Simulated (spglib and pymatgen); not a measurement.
K2ZnCr4H4O16 structure problem

Space group P-1 (No. 2); a = 6.8969 Å, b = 7.8424 Å, c = 8.0046 Å, α = 89.33°, β = 81.68°, γ = 64.12°

```tsv
atom	site	symmetry	x	y	z
K	2i	1	0.2919	0.2648	0.8260
Zn	1b	-1	0.0000	0.0000	0.5000
Cr	2i	1	0.2761	0.4938	0.3330
Cr	2i	1	0.7397	0.2054	0.1566
H	2i	1	0.2635	0.1445	0.3889
H	2i	1	0.1734	0.0919	0.2355
O	2i	1	0.1523	0.4633	0.1870
O	2i	1	0.1550	0.7142	0.4125
O	2i	1	0.2866	0.3418	0.4783
O	2i	1	0.5502	0.4416	0.2377
O	2i	1	0.9617	0.2154	0.0660
O	2i	1	0.6288	0.1352	0.0242
O	2i	1	0.7934	0.0598	0.3135
O	2i	1	0.2410	0.0409	0.3367
```

**Question.** Which lines does a powder of this crystal give with Cu Kα radiation (λ = 1.54184 Å)?

**Answer.** Simulated powder pattern, Cu Kα, λ = 1.54184 Å (kinematic, ideal powder, no thermal factors, no anomalous dispersion; the 30 strongest lines at most, above 1 %, up to 2θ = 90°):

```
2θ (°)  I/Imax (%)       hkl
------  ----------  --------
14.39           48     (110)
16.36          8.8  (0 -1 1)
17.30          9.2     (111)
19.19           32  (1 1 -1)
19.65           13  (-1 0 1)
22.94           22     (120)
24.83          100     (102)
25.19           26  (0 -1 2)
25.23           47     (121)
25.94           37  (1 2 -1)
26.12           12     (210)
26.98           42  (-1 1 1)
27.12          9.9  (0 -2 1)
28.08          8.6  (1 1 -2)
28.33           37     (021)
28.70           15  (-1 0 2)
29.14           31     (200)
29.99           18  (2 1 -1)
30.04           12     (221)
35.15           26  (1 -2 1)
39.91           14  (-2 0 2)
40.71           14     (031)
41.60           11  (0 -2 3)
42.76           21     (223)
43.30           17  (3 2 -1)
47.74           15  (2 2 -3)
50.94           11     (204)
53.04          8.0     (142)
53.26           14     (421)
53.35          7.8  (2 4 -2)
```

Coordinates from mp-697882 of the Materials Project (computed, not measured). (spglib and pymatgen; tolerance 0.01 Å.)
